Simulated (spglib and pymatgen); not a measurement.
## Dy₄CdNi: a form to analyse

```
CELL_PARAMETERS angstrom
      0.00000     6.71019     6.71019
      6.71019     0.00000     6.71019
      6.71019     6.71019     0.00000
ATOMIC_POSITIONS crystal
  Dy 0.09875 0.09875 0.70375
  Dy 0.09875 0.09875 0.09875
  Dy 0.70375 0.09875 0.09875
  Dy 0.09875 0.70375 0.09875
  Dy 0.56083 0.93917 0.56083
  Dy 0.93917 0.56083 0.93917
  Dy 0.56083 0.93917 0.93917
  Dy 0.93917 0.56083 0.56083
  Dy 0.93917 0.93917 0.56083
  Dy 0.56083 0.56083 0.93917
  Dy 0.68668 0.31332 0.68668
  Dy 0.31332 0.68668 0.31332
  Dy 0.68668 0.31332 0.31332
  Dy 0.31332 0.68668 0.68668
  Dy 0.31332 0.31332 0.68668
  Dy 0.68668 0.68668 0.31332
  Cd 0.33076 0.33076 0.00772
  Cd 0.33076 0.33076 0.33076
  Cd 0.00772 0.33076 0.33076
  Cd 0.33076 0.00772 0.33076
  Ni 0.89249 0.89249 0.32253
  Ni 0.89249 0.89249 0.89249
  Ni 0.32253 0.89249 0.89249
  Ni 0.89249 0.32253 0.89249
```

Question: Convert this structure to an XYZ file.

Answer: 
```xyz
24
Lattice="0.0000 6.7102 6.7102 6.7102 0.0000 6.7102 6.7102 6.7102 0.0000" Properties=species:S:1:pos:R:3 pbc="T T T"
Dy     5.3849     5.3849     1.3253
Dy     1.3253     1.3253     1.3253
Dy     1.3253     5.3849     5.3849
Dy     5.3849     1.3253     5.3849
Dy    10.0653     7.5265    10.0653
Dy    10.0653    12.6040    10.0653
Dy    12.6040    10.0653    10.0653
Dy     7.5265    10.0653    10.0653
Dy    10.0653    10.0653    12.6040
Dy    10.0653    10.0653     7.5265
Dy     6.7102     9.2155     6.7102
Dy     6.7102     4.2049     6.7102
Dy     4.2049     6.7102     6.7102
Dy     9.2155     6.7102     6.7102
Dy     6.7102     6.7102     4.2049
Dy     6.7102     6.7102     9.2155
Cd     2.2713     2.2713     4.4389
Cd     4.4389     4.4389     4.4389
Cd     4.4389     2.2713     2.2713
Cd     2.2713     4.4389     2.2713
Ni     8.1530     8.1530    11.9775
Ni    11.9775    11.9775    11.9775
Ni    11.9775     8.1530     8.1530
Ni     8.1530    11.9775     8.1530
```

Coordinates from mp-1212922 of the Materials Project (computed, not measured). By spglib and pymatgen, symprec 0.01 Å.
